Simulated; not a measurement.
Job for the program: R-wB97M-V/def2-TZVPP on C4H6 (SMILES C1=CCC1).

Input for the program:
```yaml
crystal:
  periodic: [false, false, false]
  atoms:
    - {symbol: C, position_ang: [1.14158614, 0.01862186, -0.00358540]}
    - {symbol: C, position_ang: [0.37909907, -1.06956415, 0.12607900]}
    - {symbol: C, position_ang: [-0.92805132, -0.30796713, 0.03756672]}
    - {symbol: C, position_ang: [-0.03170602, 0.97125307, -0.11487743]}
    - {symbol: H, position_ang: [2.21181333, 0.17938681, -0.02393865]}
    - {symbol: H, position_ang: [0.59919027, -2.12206459, 0.25037199]}
    - {symbol: H, position_ang: [-1.55150543, -0.32584918, 0.93403116]}
    - {symbol: H, position_ang: [-1.55364966, -0.53438095, -0.82847318]}
    - {symbol: H, position_ang: [-0.13445947, 1.49101567, -1.06983926]}
    - {symbol: H, position_ang: [-0.13231692, 1.69954859, 0.69266504]}
basis:
  gaussian:
    orbitals: def2-TZVPP
hamiltonian:
  xc: {name: wB97M-V}
scf: {lower_state_search: off}
```

What total energy does the run end on?

-155.9496 hartree.

How many basis functions does it have, and what does it roughly cost on one machine?

208 functions; very roughly 7 core-seconds.
